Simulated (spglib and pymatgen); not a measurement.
## NdZnSn: a form to analyse

Space group P6₃/mmc (No. 194); a = b = 4.5239 Å, c = 16.7967 Å, α = β = 90.00°, γ = 120.00°

| atom | site | symmetry | x | y | z |
|---|---|---|---|---|---|
| Nd | 2b | -6m2 | 0.0000 | 0.0000 | 0.2500 |
| Nd | 2a | -3m. | 0.0000 | 0.0000 | 0.0000 |
| Zn | 4f | 3m. | 0.3333 | 0.6667 | 0.1574 |
| Sn | 4f | 3m. | 0.6667 | 0.3333 | 0.1164 |

Question: List the strongest reflections for neutron radiation (λ = 1.5401 Å).

Answer: Simulated powder pattern, neutron, λ = 1.5401 Å (kinematic, ideal powder, no thermal factors, coherent scattering alone; the 30 strongest lines at most, above 1 %, up to 2θ = 90°):

| 2θ (°) | d (Å) | I/Imax (%) | hkl |
|---|---|---|---|
| 10.52 | 8.398 | 2.2 | (0002) |
| 22.67 | 3.918 | 1.7 | (1 0 -1 0) |
| 27.76 | 3.210 | 9.6 | (1 0 -1 3) |
| 31.19 | 2.865 | 100 | (1 0 -1 4) |
| 35.15 | 2.550 | 2.3 | (1 0 -1 5) |
| 39.81 | 2.262 | 76 | (1 1 -2 0) |
| 43.03 | 2.100 | 9.8 | (0008) |
| 44.21 | 2.046 | 21 | (1 0 -1 7) |
| 45.50 | 1.991 | 1.6 | (1 1 -2 4) |
| 49.18 | 1.851 | 6.9 | (1 0 -1 8) |
| 49.22 | 1.849 | 3.4 | (2 0 -2 3) |
| 51.41 | 1.775 | 41 | (2 0 -2 4) |
| 51.91 | 1.759 | 2.8 | (1 1 -2 6) |
| 60.05 | 1.539 | 34 | (1 1 -2 8) |
| 60.99 | 1.517 | 12 | (2 0 -2 7) |
| 65.04 | 1.432 | 4.5 | (2 0 -2 8) |
| 65.08 | 1.432 | 4.4 | (2 1 -3 3) |
| 65.54 | 1.423 | 18 | (1 0 -1 11) |
| 66.93 | 1.397 | 55 | (2 1 -3 4) |
| 69.26 | 1.355 | 1.5 | (2 1 -3 5) |
| 71.49 | 1.318 | 10 | (1 0 -1 12) |
| 72.26 | 1.306 | 30 | (3 0 -3 0) |
| 75.33 | 1.260 | 18 | (2 1 -3 7) |
| 79.04 | 1.210 | 7.0 | (2 1 -3 8) |
| 79.50 | 1.204 | 14 | (2 0 -2 11) |
| 80.63 | 1.190 | 6.8 | (1 1 -2 12) |
| 81.18 | 1.183 | 1.5 | (3 0 -3 6) |
| 85.09 | 1.139 | 8.2 | (2 0 -2 12) |
| 85.82 | 1.131 | 24 | (2 2 -4 0) |
| 87.96 | 1.109 | 21 | (3 0 -3 8) |

Coordinates from mp-20201 of the Materials Project (computed, not measured). By spglib and pymatgen, symprec 0.01 Å.
